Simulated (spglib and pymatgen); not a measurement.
Space group P-43m (No. 215); a = b = c = 6.571 Å, α = β = γ = 90.00°

| atom | site | symmetry | x | y | z |
|---|---|---|---|---|---|
| Cd | 1a | -43m | 0.0000 | 0.0000 | 0.0000 |
| Hg | 3c | -42.m | 0.0000 | 0.5000 | 0.5000 |
| Te | 4e | .3m | 0.2498 | 0.2498 | 0.2498 |

The cell is strained by +3 % along [100]; perpendicular directions and fractional coordinates are kept.

Problem. Which space group has the crystal after this change?

Solution. Tetragonal, point group -42m (order 8, from 24), Pearson symbol tP8. Geometry alone; nothing is said of energy. Sites in one of the equivalent settings:

Space group P-42m (No. 111); a = b = 6.571 Å, c = 6.768 Å, α = β = γ = 90.00°

```csv
atom,site,symmetry,x,y,z
Cd,1a,-42m,0.0000,0.0000,0.0000
Hg,1d,-42m,0.5000,0.5000,0.0000
Hg,2f,222.,0.0000,0.5000,0.5000
Te,4n,..m,0.7502,0.7502,0.7502
```

Structure: Materials Project mp-1120716, relaxed with DFT. By spglib and pymatgen, symprec 0.01 Å.
